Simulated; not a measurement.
Output of an unnamed-code run (abridged):

```
WARN the atoms were moved onto the symmetric positions of the space group found under crystal.symmetry.tolerance 1.0e-5 (fractional …
WARN dft: RAYON_NUM_THREADS=1 ignored (pool sized by the plan → 1); use --threads N
Pseudopotentials: kind: paw
Pseudopotential: Cs, paw, valence charge 9
Pseudopotential: I, paw, valence charge 17
Crystal: 4 atoms, lattice volume = 221.779 Å³
Basis set: ecut = 420.4159175005146 eV, 4395 PW (Γ)
Bands: 32, of which v1, the nominal top of the filled ones, is band 26 counted from 1 (25 counted from 0)
Symmetry: 24 space group operations
Space group: P63/mmc (ITA 194), of the structure as read, at distance tolerance 6.1e-5 Å
k-points: 8 of 32
PAW frozen core: Cs, regenerated for the run's functional, and the local potential with it
PAW frozen core: I, regenerated for the run's functional, and the local potential with it
Initial density: superposition of atomic densities (neutral atoms: chi_scale 0, normalization atom), corrected by the library's trained network
Initial wavefunctions: pseudopotential atomic-orbital guess
Eigensolver: davidson
Functional: x = slater, c = lda
SCF iter   1: F=—  HF=-25727.355302 eV  |F-HF|=—  |Δ(HF+E_count)|=         —  Δρ=3.38e-3  dr2=1.34e-2  ethr=1.77e-3  ⟨swp⟩=9.8  Hψ=1296  notcnv=0
all-band conjugate gradients solve this SCF's bands
preconditioner: auto → Resta (q_TF=auto, 2.142 Å⁻¹)
SCF iter   2: F=—  HF=-25727.352875 eV  |F-HF|=—  |Δ(HF+E_count)|=   2.43e-3  Δρ=1.80e-3  dr2=4.36e-3  ethr=2.58e-5  ⟨swp⟩=2.1  Hψ=421  notcnv=0  defer=7
SCF iter   3: F=—  HF=-25727.352746 eV  |F-HF|=—  |Δ(HF+E_count)|=   1.28e-4  Δρ=1.94e-4  dr2=1.08e-4  ethr=8.38e-6  ⟨swp⟩=2.9  Hψ=385  notcnv=0  defer=7
SCF iter   4: F=—  HF=-25727.352779 eV  |F-HF|=—  |Δ(HF+E_count)|=   3.30e-5  Δρ=8.43e-5  dr2=3.10e-5  ethr=2.07e-7  ⟨swp⟩=2.0  Hψ=450  notcnv=0  defer=7
SCF iter   5: F=—  HF=-25727.352825 eV  |F-HF|=—  |Δ(HF+E_count)|=   4.56e-5  Δρ=2.15e-5  dr2=1.87e-6  ethr=5.96e-8  ⟨swp⟩=2.0  Hψ=450  notcnv=0  defer=7
SCF iter   6: F=—  HF=-25727.352827 eV  |F-HF|=—  |Δ(HF+E_count)|=   2.50e-6  Δρ=5.73e-6  dr2=1.38e-7  ethr=3.60e-9  ⟨swp⟩=2.0  Hψ=290  notcnv=0  defer=7
SCF iter   7: F=-25727.352827 eV  HF=-25727.352827 eV  |F-HF|=2.94e-9  |Δ(HF+E_count)|=   1.18e-7  Δρ=9.97e-7  dr2=3.16e-9  ethr=1.92e-10  ⟨swp⟩=10.6  Hψ=1180  notcnv=0
SCF 1 converged in 7 iterations: F = -25727.352827 eV  dr2 = 3.16e-9
SCF converged after 7 iterations
Free energy (F): -25727.352827 eV
Harris-Foulkes:  -25727.352827 eV  (|F-HF|=2.94e-9)
Internal energy: -25727.352827 eV  (E = F + TS)
E sigma→0 (E₀):  -25727.352827 eV
Fermi energy:    3.944232 eV
--- Per-component energies (eV) ---
  E_band       = -953.688472
  E_kinetic    = 665.159114
  E_local      = -5368.641191  (includes V_loc(G=0)·N_el)
  E_nonlocal   = -105.283469
  E_hartree    = 2627.261759
  E_xc         = -600.793613
  E_vxc        = -511.364750  (∫ρ·V_xc dr)
  E_paw        = -19127.026608  (= ΣΔE_a)
  E_vpaw       = -888.082895  (= ΣTr[D̂ρ^β])
  E_aug_tail   = 0.000114  (compensation charges beyond the density's cutoff)
  E_ewald      = -3820.132477
  E_core_change = 2.103543  (= ΣΔE_core)
  E_smearing   = -0.000000  (= −TS)
  E_closure    = 0.000000  (closes the sum)
  Σ components = -25727.352827   (vs F -25727.352827, Δ=0.00e0)
--- Forces (eV/Å), atoms counted from 1 ---
  atom   1  Cs     0.00000000    -0.00000000    -0.00000000
   [... zero for the other atoms too ...]
  max |Σ_I F_I| component: 3.68e-29 eV/Å
--- Stress (GPa, compression-positive) ---
       -1.488283       0.000000      -0.000000
        0.000000      -1.488283      -0.000000
       -0.000000      -0.000000       0.411162
  P = ⅓ Tr σ = -0.8551 GPa (-8.551 kbar)
  The stress holds the Pulay correction. Without it, at fixed plane waves, as pw.x and ABINIT print it: P = -0.8663 GPa
--- Band table (eV; the first three rows and the last of 8) ---
  k-point 0: bands = ["-40.5043", "-40.5043", "-40.5043", "-40.5043", "-40.4944", "-40.4944", "-40.4944", "-40.4944", "-40.4899", "-40.4899", "-18.1419", "-18.0303", "-8.3233", "-8.3037", "-5.3909", "-4.8954", "-4.8954", "-4.7031", "-4.7031", [...]
  k-point 1: bands = ["-40.5043", "-40.5043", "-40.5043", "-40.5043", "-40.4944", "-40.4944", "-40.4944", "-40.4944", "-40.4899", "-40.4899", "-18.0868", "-18.0868", "-8.3078", "-8.3078", "-4.9551", "-4.9551", "-4.8017", "-4.8017", "-4.8017", [...]
  k-point 2: bands = ["-40.5043", "-40.5043", "-40.5043", "-40.5043", "-40.4944", "-40.4944", "-40.4944", "-40.4944", "-40.4899", "-40.4899", "-18.1394", "-18.0289", "-8.3363", "-8.2915", "-5.4807", "-4.9171", "-4.8292", "-4.7613", "-4.7128", [...]
  k-point 7: bands = ["-40.5043", "-40.5043", "-40.5042", "-40.5042", "-40.4944", "-40.4944", "-40.4944", "-40.4944", "-40.4899", "-40.4899", "-18.0829", "-18.0829", "-8.3130", "-8.3130", "-5.0438", "-5.0438", "-4.8799", "-4.8799", "-4.7415", [...]
```

The structure:

```
CELL_PARAMETERS angstrom
      5.68505     0.00000     0.00000
     -2.84253     4.92340     0.00000
      0.00000     0.00000     7.92357
ATOMIC_POSITIONS crystal
  Cs 0.00000 0.00000 0.00000
  Cs 0.00000 0.00000 0.50000
  I  0.33333 0.66667 0.25000
  I  0.66667 0.33333 0.75000
```

Problem. Write an input that gives this output.

Solution. Other spellings and defaults could give the same log, and not every line can be read from it. The input that was run (DFT, LDA (PW92), plane waves, default PAW files made with PBE):

Input for the unnamed code:
```yaml
# CsI
crystal:
  lattice:
    - [5.685049, 0.000000, 0.000000]
    - [-2.842525, 4.923397, 0.000000]
    - [0.000000, 0.000000, 7.923567]
  atoms:
    - { symbol: Cs, position_ang: [0.000000, 0.000000, 0.000000] }
    - { symbol: Cs, position_ang: [0.000000, 0.000000, 3.961784] }
    - { symbol: I, position_ang: [-0.000003, 3.282266, 1.980892] }
    - { symbol: I, position_ang: [2.842527, 1.641131, 5.942675] }
basis:
  ecutwfc: 30.9 Ry
kpoints:
  mp_grid: { grid: [4, 4, 2] }
hamiltonian:
  xc: lda
  pseudopotentials: { kind: paw }
scf:
  occupations: { method: gaussian, width: 0.0037 Ry }
output:
  forces: true
  eigenvalues: true
  stress: true
```

The starting cell was generated: these elements placed on a structure prototype, without a prior relaxation; it need not be a known phase or ordering of this composition. Spin-orbit coupling is off. The unnamed code's pressure includes its estimate of the finite-basis (Pulay) stress.

The unnamed code is a quantum-chemistry and plane-wave program.
